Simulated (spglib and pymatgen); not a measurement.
**PrHo₃ in P6₃/mmc**

```cif
data_Ho6Pr2
_chemical_formula_sum 'Pr2 Ho6'
_space_group_name_H-M_alt 'P63/mmc'
_space_group_IT_number 194
_space_group_name_Hall '-P 6c 2c'
_cell_length_a 7.28781
_cell_length_b 7.28781
_cell_length_c 5.81253
_cell_angle_alpha 90.000
_cell_angle_beta 90.000
_cell_angle_gamma 120.000
loop_
_atom_site_label
_atom_site_type_symbol
_atom_site_symmetry_multiplicity
_atom_site_Wyckoff_symbol
_atom_site_fract_x
_atom_site_fract_y
_atom_site_fract_z
_atom_site_occupancy
Pr1 Pr 2 d 0.66667 0.33333 0.25000 1
Ho1 Ho 6 h 0.16394 0.32788 0.25000 1
```

How many optical modes are there at Γ, of which symmetry, and which show in IR and Raman spectra?

Point group 6/mmm, 8 atoms in the primitive cell, 24 modes. Γ = A1g + A2g + 2B1g + E1g + 3E2g + 2A2u + B1u + B2u + 3E1u + E2u. Acoustic: A2u + E1u. IR active: A2u + 2E1u. Raman active: A1g + E1g + 3E2g. Silent: A2g + 2B1g + B1u + B2u + E2u. (Labels as in phonopy's character tables, standard setting.)

The structure is the DFT-relaxed one (GGA, GGA+U or r2SCAN) of Materials Project entry mp-975658. (spglib and pymatgen; tolerance 0.01 Å.)
